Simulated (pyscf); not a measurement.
Thermochemistry of product channels of H₃C–CH(F)–F + H• on the doublet surface, in eV, from CCSD(T)/def2-TZVPP + ΔMP2(QZVPP) energies (ideal gas, 1 atm, RRHO with modes under 100 cm⁻¹ raised to 100, one conformer, R ln 2 for rigid chiral ones). Structures and frequencies: ωB97X-D3(BJ)/def2-SVP in PySCF. Correlated levels are frozen-core, on RHF or UHF. ΔMP2 is the change of the MP2 total energy from the triple- to the quadruple-zeta basis.

```csv
products,ΔE,ΔH(298 K),ΔG(298 K),ΔG(600 K)
H₃C–CH•–F + HF,-0.73,-0.65,-0.82,-1.00
•H₂C–CH₂–F + HF,-0.55,-0.49,-0.67,-0.86
```

These are energies of the channels, which say nothing of barriers. The CCSD(T) − MP2 part came from the unnamed code, without density fitting, on the same reference.
